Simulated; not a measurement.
DFT, PBE, plane waves, the program's default PAW files, spin-polarised: bcc Fe, atoms displaced (Fe16), 16 atoms, spin-polarised from a ferromagnetic start (3 μB on Fe). Basis and mesh were picked for this test and aren't claimed converged.

Input for the program:
```yaml
crystal:
  lattice:
    - [5.732, 0.0, 0.0]
    - [0.0, 5.732, 0.0]
    - [0.0, 0.0, 5.732]
  atoms:
    - { symbol: Fe, position: [0.00518, 0.999236, 0.01097], spin: 3.0 }
    - { symbol: Fe, position: [0.245854, 0.261433, 0.239671], spin: 3.0 }
    - { symbol: Fe, position: [0.997836, 0.010976, 0.49725], spin: 3.0 }
    - { symbol: Fe, position: [0.249156, 0.251393, 0.735989], spin: 3.0 }
    - { symbol: Fe, position: [0.001201, 0.509212, 0.998498], spin: 3.0 }
    - { symbol: Fe, position: [0.258291, 0.742092, 0.238237], spin: 3.0 }
    - { symbol: Fe, position: [0.000103, 0.512625, 0.496725], spin: 3.0 }
    - { symbol: Fe, position: [0.250808, 0.750513, 0.741639], spin: 3.0 }
    - { symbol: Fe, position: [0.496482, 0.991397, 0.005213], spin: 3.0 }
    - { symbol: Fe, position: [0.754231, 0.256027, 0.25201], spin: 3.0 }
    - { symbol: Fe, position: [0.513294, 0.008118, 0.493176], spin: 3.0 }
    - { symbol: Fe, position: [0.749553, 0.240831, 0.752861], spin: 3.0 }
    - { symbol: Fe, position: [0.497604, 0.505754, 0.008541], spin: 3.0 }
    - { symbol: Fe, position: [0.751603, 0.756724, 0.257348], spin: 3.0 }
    - { symbol: Fe, position: [0.494136, 0.490949, 0.501858], spin: 3.0 }
    - { symbol: Fe, position: [0.750879, 0.755684, 0.764074], spin: 3.0 }
kpoints:
  mp_grid: { grid: [4, 4, 4] }
hamiltonian:
  xc: pbe
  pseudopotentials: { kind: paw }
scf:
  occupations: { method: fermi_dirac, width: 0.1 }
  eigensolver: { kind: davidson }
output:
  forces: true
magnetization:
  spin_polarized: true
```

```bash
OMP_NUM_THREADS=88 DFT_TIMINGS=1 dft run --backend cpu --threads 88 --max-ram 200GiB --events-out run.ndjson --runs-dir run.runs --progress --plain run.yaml
```

The program reports k-points after symmetry: 36, bands at the start: 183, electrons: 256, plane waves at Γ: 3743, cutoff (eV): 420, FFT grid: 40×40×40, symmetry operations: 1.

Hardware: Arm Neoverse V2, 96 cores on 1 socket, no SMT, 1 L3 cache group.

On 88 threads this takes 20 s. Each time is the median wall time of two to five repeats, run one at a time on the otherwise empty machine; start-up is included. Processes are pinned to neighbouring cores unless said otherwise. Build: release build for Arm (Neoverse V2), one process with threads. Other compilers and libraries give other times. Scratch files lie in a memory file system.

**Question.** Speed this job up; the result has to stay within 1.0 meV/atom in energy, 10 meV/Å in forces (largest component), 0.020 μB/atom in magnetization, 0.020 μB/atom in absolute magnetization. Keep to 88 cores.

**Answer.** This is not unique; one that fits is going from scf.eigensolver.kind = davidson to scf.eigensolver.kind = auto (default), the fastest of the measured ones that keep the result.

```diff
-  eigensolver: { kind: davidson }
```

Time: 20 s to 11 s (1.8× as fast). The largest move is in band solves (diag): 15 s to 6.9 s. The band solves carry the change: the iterations make 484281 against 328589 applications of H to a band, at 0.031 against 0.021 ms of diag time each. As resolved by the program: band solver davidson against band_cg. These two results differ by: energy under 0.001 meV/atom, forces (largest component) 0.023 meV/Å, magnetization under 0.001 μB/atom, absolute magnetization under 0.001 μB/atom. Others tried: scf.eigensolver.kind = davidson, scf.eigensolver.max_subspace_factor = 6 (20 s); scf.eigensolver.kind = davidson, scf.eigensolver.max_subspace_factor = 2 (20 s); scf.eigensolver.kind = auto (default), scf.eigensolver.full_accuracy = true (21 s); scf.eigensolver.kind = davidson, scf.eigensolver.cushion = true (21 s); scf.eigensolver.kind = auto (default), scf.eigensolver.mixed_precision = true (29 s); scf.eigensolver.kind = davidson, scf.eigensolver.mixed_precision = true (29 s). 3 planned settings were not run, for want of time.
